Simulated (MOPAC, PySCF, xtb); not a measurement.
Isomers of C3H9N: 1 is CC(C)N, 2 is CCNC; one conformer of each (the lowest of an xTB search), B3LYP-D3(BJ)/def2-TZVP minima.
Isomer 1 (charge 0, multiplicity 1, Z-matrix in Å and degrees):
```
C
H 1 1.0952
N 1 1.4676 2 106.26
H 3 1.0142 1 110.55 2 -64.40
H 3 1.0157 4 106.68 1 119.52
C 1 1.5241 2 108.09 3 116.67
H 6 1.0899 1 110.61 2 -59.57
H 6 1.0912 7 108.84 1 -122.34
H 6 1.0945 7 108.08 8 -116.66
C 1 1.5313 2 108.14 3 -122.65
H 10 1.0924 1 110.93 2 61.05
H 10 1.0930 11 107.91 1 122.47
H 10 1.0939 11 107.95 12 116.42
```
Isomer 2 (charge 0, multiplicity 1):
| atom | x (Å) | y (Å) | z (Å) |
|---|---|---|---|
| C | -1.4299 | 0.5032 | 0.2618 |
| C | -0.6029 | -0.7741 | 0.0885 |
| N | 0.6421 | -0.6433 | -0.6590 |
| C | 1.6458 | 0.2106 | -0.0434 |
| H | -1.7025 | 0.9233 | -0.7099 |
| H | -2.3537 | 0.2932 | 0.8060 |
| H | -0.8852 | 1.2675 | 0.8182 |
| H | -0.3524 | -1.1831 | 1.0724 |
| H | -1.2105 | -1.5313 | -0.4139 |
| H | 0.4485 | -0.3323 | -1.6035 |
| H | 1.9127 | -0.1996 | 0.9338 |
| H | 2.5470 | 0.2094 | -0.6582 |
| H | 1.3410 | 1.2566 | 0.1073 |

No zero-point or thermal terms.

Rows in 6-31G*, STO-3G carry no dispersion term and start afresh at each structure (6-31G* with six Cartesian d functions). The state that PM6 reach isn't checked.

Run with MOPAC for PM6 (differences of heats of formation); PySCF for 6-31G* rows, STO-3G rows; xtb for the GFN methods. Values without a source in brackets are computed.

### Question
One of these levels gives 7.83 kcal/mol for the electronic energy of isomer 2 less that of isomer 1. Which?
(A) GFN2-xTB
(B) HF/6-31G*
(C) HF/STO-3G
(D) PM6

### Answer
D, PM6. The others give 1.52 (GFN2-xTB), 3.11 (HF/STO-3G), 6.91 (HF/6-31G*)
